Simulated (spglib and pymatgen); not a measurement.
**Ta4GaSe8: one structure**

A powder of Ta$_{4}$GaSe$_{8}$ is cubic.

Simulated powder pattern, Cu Kα, λ = 1.54184 Å (kinematic, ideal powder, no thermal factors, no anomalous dispersion; the 18 strongest lines at most, above 1 %, up to 2θ = 90°):

```
2θ (°)  I/Imax (%)
------  ----------
14.68           84
16.97           16
24.09          7.5
28.33           56
34.33          100
37.52           35
42.38           46
45.08           60
49.33           76
61.48           17
63.59           19
67.02           18
69.04           18
72.34          7.4
74.30           14
77.51           30
79.42          6.2
82.58           13
```

Q: Assign Miller indices and find the cell.

A: With 1/d² = (h² + k² + l²)/a², the values of sin²θ stand in the ratios 3 : 4 : 8 : 11 : 16 : 19 : 24 : 27 : 32 : 48 : 51 : 56 : 59 : 64 : 67 : 72 : 75 : 80. Centring F, a = b = c = 10.449 Å, α = β = γ = 90.00°. Lines: 14.68° (111), 16.97° (200), 24.09° (220), 28.33° (311), 34.33° (400), 37.52° (331), 42.38° (422), 45.08° (511)+(333), 49.33° (440), 61.48° (444), 63.59° (551)+(711), 67.02° (642), 69.04° (731)+(553), 72.34° (800), 74.30° (733), 77.51° (822)+(660), 79.42° (555)+(751), 82.58° (840). The structure behind the pattern has space group F-43m (No. 216); the lines alone need not fix it.

Coordinates from mp-3663 of the Materials Project (computed, not measured). Analysis: spglib and pymatgen, 0.01 Å.
